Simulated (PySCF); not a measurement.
Gas-phase reaction: B(OH)3 + 3 HOF ⇌ BF3 + 3 H2O + 3 O

Method: PySCF energies (xtb for GFN2) plus ideal-gas RRHO corrections (1 bar). † marks an energy on the PBE0/def2-TZVP geometry and frequencies; other levels use their own. 6-31G* has spherical d functions here. Open shells (unrestricted): O (multiplicity 3); the rest are closed-shell singlets. GFN2 has no spin-polarisation term. Spin-orbit splitting is ignored; it lowers the true energy and changes the entropy of O. B3LYP is the form with VWN-RPA correlation.

| level | ΔH°(298 K), kJ |
|---|---|
| B3LYP/6-31G* | [?] |
| GFN2-xTB | 1492 |
| HF/6-31G* | [?] |
| PBE0/def2-TZVP | 166 |
| r2SCAN/def2-TZVP† | 192 |
| LDA/def2-TZVP† | [?] |
| ωB97X-V/def2-TZVP† | 189 |

**Question.** Fill in the missing entries.

**Answer.** 
- B3LYP/6-31G*, ΔH°(298 K), kJ: 191
- HF/6-31G*, ΔH°(298 K), kJ: -580
- LDA/def2-TZVP†, ΔH°(298 K), kJ: 579
